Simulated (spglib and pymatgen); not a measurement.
CeMgAu: a form to analyse

A powder of CeMgAu is hexagonal.

Simulated powder pattern, Mo Kα, λ = 0.71073 Å (kinematic, ideal powder, no thermal factors, no anomalous dispersion; the 18 strongest lines at most, above 1 %, up to 2θ = 45°):

```json
[
 {"2θ (°)": "10.36", "I/Imax (%)": "56"},
 {"2θ (°)": "11.59", "I/Imax (%)": "30"},
 {"2θ (°)": "14.37", "I/Imax (%)": "54"},
 {"2θ (°)": "15.57", "I/Imax (%)": "100"},
 {"2θ (°)": "18.00", "I/Imax (%)": "40"},
 {"2θ (°)": "18.74", "I/Imax (%)": "41"},
 {"2θ (°)": "19.92", "I/Imax (%)": "21"},
 {"2θ (°)": "20.81", "I/Imax (%)": "21"},
 {"2θ (°)": "22.50", "I/Imax (%)": "16"},
 {"2θ (°)": "23.89", "I/Imax (%)": "19"},
 {"2θ (°)": "26.97", "I/Imax (%)": "26"},
 {"2θ (°)": "27.65", "I/Imax (%)": "14"},
 {"2θ (°)": "28.15", "I/Imax (%)": "31"},
 {"2θ (°)": "28.96", "I/Imax (%)": "16"},
 {"2θ (°)": "31.89", "I/Imax (%)": "21"},
 {"2θ (°)": "34.31", "I/Imax (%)": "15"},
 {"2θ (°)": "38.01", "I/Imax (%)": "15"},
 {"2θ (°)": "43.27", "I/Imax (%)": "16"}
]
```

**Question.** Assign Miller indices and find the cell.

**Answer.** Centring P, a = 7.8696 Å, b = 7.8696 Å, c = 4.1100 Å, α = 90.00°, β = 90.00°, γ = 120.00°. Lines: 10.36° (1 1 -2 0), 11.59° (1 0 -1 1), 14.37° (1 1 -2 1), 15.57° (2 0 -2 1), 18.00° (3 0 -3 0), 18.74° (2 1 -3 1), 19.92° (0002), 20.81° (2 2 -4 0)+(1 0 -1 2), 22.50° (1 1 -2 2), 23.89° (3 1 -4 1), 26.97° (3 0 -3 2), 27.65° (4 1 -5 0), 28.15° (3 2 -5 1), 28.96° (2 2 -4 2), 31.89° (5 0 -5 1)+(1 1 -2 3), 34.31° (4 1 -5 2), 38.01° (5 2 -7 0)+(4 2 -6 2), 43.27° (5 2 -7 2). The structure behind the pattern has space group P-62m (No. 189); the lines alone need not fix it.

Coordinates from mp-759835 of the Materials Project (computed, not measured). Worked out with spglib and pymatgen to 0.01 Å.
